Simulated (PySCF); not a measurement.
dichlorodifluoromethane cation (CCl₂F₂), SMILES FC(F)(Cl)Cl (connectivity only; charge and spin as stated), charge +1, multiplicity 2.

Geometry: B3LYP-D3(BJ)/def2-SVP. The spin state was assumed, not searched.

Method: ωB97X/def2-TZVP (PySCF).

- total energy = -1157.82750 hartree
- point group = C2v
- α spin, highest occupied and lowest empty level = -19.23 and -5.65 eV
- β spin, highest occupied and lowest empty level = -19.03 and -11.27 eV
- dipole moment about the centre of nuclear charge = 1.49 D
- mean static polarisability = 47.1 bohr³ (6.97 Å³)
- polarisability, principal values = 27.8, 35.7, 77.7 bohr³
- ⟨S²⟩ = 0.758 (pure state 0.75)
